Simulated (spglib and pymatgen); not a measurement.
## NdMn₂O₅ in Pbam

Space group Pbam (No. 55); a = 7.4946 Å, b = 8.6326 Å, c = 5.7216 Å, α = β = γ = 90.00°

```tsv
atom	site	symmetry	x	y	z
Nd	4g	..m	0.1413	0.1725	0.0000
Mn	4h	..m	0.4104	0.3509	0.5000
Mn	4f	..2	0.0000	0.5000	0.2573
O	8i	1	0.4016	0.2060	0.2507
O	4h	..m	0.1532	0.4374	0.5000
O	4e	..2	0.0000	0.0000	0.2781
O	4g	..m	0.1572	0.4485	0.0000
```

Question: Expand the sites to the full conventional cell.

Answer: 32 atoms, in fractional coordinates:

```json
[
 {"atom": "Nd", "x": "0.1413", "y": "0.1725", "z": "0.0000"},
 {"atom": "Nd", "x": "0.3587", "y": "0.6725", "z": "0.0000"},
 {"atom": "Nd", "x": "0.6413", "y": "0.3275", "z": "0.0000"},
 {"atom": "Nd", "x": "0.8587", "y": "0.8275", "z": "0.0000"},
 {"atom": "Mn", "x": "0.0896", "y": "0.8509", "z": "0.5000"},
 {"atom": "Mn", "x": "0.4104", "y": "0.3509", "z": "0.5000"},
 {"atom": "Mn", "x": "0.5896", "y": "0.6491", "z": "0.5000"},
 {"atom": "Mn", "x": "0.9104", "y": "0.1491", "z": "0.5000"},
 {"atom": "Mn", "x": "0.0000", "y": "0.5000", "z": "0.2573"},
 {"atom": "Mn", "x": "0.0000", "y": "0.5000", "z": "0.7427"},
 {"atom": "Mn", "x": "0.5000", "y": "0.0000", "z": "0.2573"},
 {"atom": "Mn", "x": "0.5000", "y": "0.0000", "z": "0.7427"},
 {"atom": "O", "x": "0.0984", "y": "0.7060", "z": "0.2507"},
 {"atom": "O", "x": "0.0984", "y": "0.7060", "z": "0.7493"},
 {"atom": "O", "x": "0.4016", "y": "0.2060", "z": "0.2507"},
 {"atom": "O", "x": "0.4016", "y": "0.2060", "z": "0.7493"},
 {"atom": "O", "x": "0.5984", "y": "0.7940", "z": "0.2507"},
 {"atom": "O", "x": "0.5984", "y": "0.7940", "z": "0.7493"},
 {"atom": "O", "x": "0.9016", "y": "0.2940", "z": "0.2507"},
 {"atom": "O", "x": "0.9016", "y": "0.2940", "z": "0.7493"},
 {"atom": "O", "x": "0.1532", "y": "0.4374", "z": "0.5000"},
 {"atom": "O", "x": "0.3468", "y": "0.9374", "z": "0.5000"},
 {"atom": "O", "x": "0.6532", "y": "0.0626", "z": "0.5000"},
 {"atom": "O", "x": "0.8468", "y": "0.5626", "z": "0.5000"},
 {"atom": "O", "x": "0.0000", "y": "0.0000", "z": "0.2781"},
 {"atom": "O", "x": "0.0000", "y": "0.0000", "z": "0.7219"},
 {"atom": "O", "x": "0.5000", "y": "0.5000", "z": "0.2781"},
 {"atom": "O", "x": "0.5000", "y": "0.5000", "z": "0.7219"},
 {"atom": "O", "x": "0.1572", "y": "0.4485", "z": "0.0000"},
 {"atom": "O", "x": "0.3428", "y": "0.9485", "z": "0.0000"},
 {"atom": "O", "x": "0.6572", "y": "0.0515", "z": "0.0000"},
 {"atom": "O", "x": "0.8428", "y": "0.5515", "z": "0.0000"}
]
```

The structure is the DFT-relaxed one (GGA, GGA+U or r2SCAN) of Materials Project entry mp-19393. Analysis: spglib and pymatgen, 0.01 Å.
